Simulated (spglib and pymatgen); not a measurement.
```cif
data_Ba2Ni4P4
_chemical_formula_sum 'Ba2 Ni4 P4'
_space_group_name_H-M_alt 'I4/mmm'
_space_group_IT_number 139
_space_group_name_Hall '-I 4 2'
_cell_length_a 3.90949
_cell_length_b 3.90949
_cell_length_c 12.08226
_cell_angle_alpha 90.000
_cell_angle_beta 90.000
_cell_angle_gamma 90.000
loop_
_atom_site_label
_atom_site_type_symbol
_atom_site_symmetry_multiplicity
_atom_site_Wyckoff_symbol
_atom_site_fract_x
_atom_site_fract_y
_atom_site_fract_z
_atom_site_occupancy
Ba1 Ba 2 a 0.00000 0.00000 0.00000 1
Ni1 Ni 4 d 0.00000 0.50000 0.25000 1
P1 P 4 e 0.00000 0.00000 0.33923 1
```

Question: Which lines does a powder of this crystal give with Cu Kα radiation (λ = 1.54184 Å)?

Answer: Simulated powder pattern, Cu Kα, λ = 1.54184 Å (kinematic, ideal powder, no thermal factors, no anomalous dispersion; the 30 strongest lines at most, above 1 %, up to 2θ = 90°):

| 2θ (°) | d (Å) | I/Imax (%) | hkl |
|---|---|---|---|
| 14.66 | 6.041 | 3.9 | (002) |
| 23.92 | 3.720 | 48 | (101) |
| 29.57 | 3.021 | 37 | (004) |
| 31.90 | 2.805 | 91 | (103) |
| 32.39 | 2.764 | 4.6 | (110) |
| 35.72 | 2.514 | 100 | (112) |
| 44.06 | 2.055 | 12 | (105) |
| 44.42 | 2.039 | 1.2 | (114) |
| 46.46 | 1.955 | 43 | (200) |
| 52.91 | 1.730 | 12 | (211) |
| 56.04 | 1.641 | 24 | (204) |
| 56.54 | 1.628 | 47 | (116) |
| 57.46 | 1.604 | 32 | (213) |
| 58.45 | 1.579 | 3.5 | (107) |
| 61.39 | 1.510 | 5.4 | (008) |
| 65.95 | 1.416 | 7.4 | (215) |
| 66.68 | 1.403 | 1.2 | (206) |
| 67.80 | 1.382 | 13 | (220) |
| 73.03 | 1.296 | 2.2 | (301) |
| 74.77 | 1.270 | 7.2 | (109) |
| 75.67 | 1.257 | 9.4 | (224) |
| 76.89 | 1.240 | 6.9 | (303) |
| 77.75 | 1.228 | 3.0 | (217) |
| 79.06 | 1.211 | 18 | (312) |
| 80.34 | 1.195 | 9.7 | (208) |
| 84.46 | 1.147 | 1.9 | (305) |
| 88.27 | 1.107 | 5.8 | (1 1 10) |

Coordinates from mp-9473 of the Materials Project (computed, not measured). Worked out with spglib and pymatgen to 0.01 Å.
